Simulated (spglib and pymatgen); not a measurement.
Space group Fd-3m, origin choice 1 (No. 227); a = b = c = 7.531 Å, α = β = γ = 90.00°

```
atom  site  symmetry       x       y       z
----  ----  --------  ------  ------  ------
Gd      8b      -43m  0.5000  0.5000  0.5000
Rh     16c      .-3m  0.1250  0.1250  0.1250
```

Q: Decompose the zone-centre vibrations into irreducible representations and say which are IR or Raman active.

A: Point group m-3m, 6 atoms in the primitive cell, 18 modes. Γ = T2g + A2u + Eu + 3T1u + T2u. Acoustic: T1u. IR active: 2T1u. Raman active: T2g. Silent: A2u + Eu + T2u. (Labels as in phonopy's character tables, standard setting.)

Coordinates from mp-20084 of the Materials Project (computed, not measured). Analysis: spglib and pymatgen, 0.01 Å.
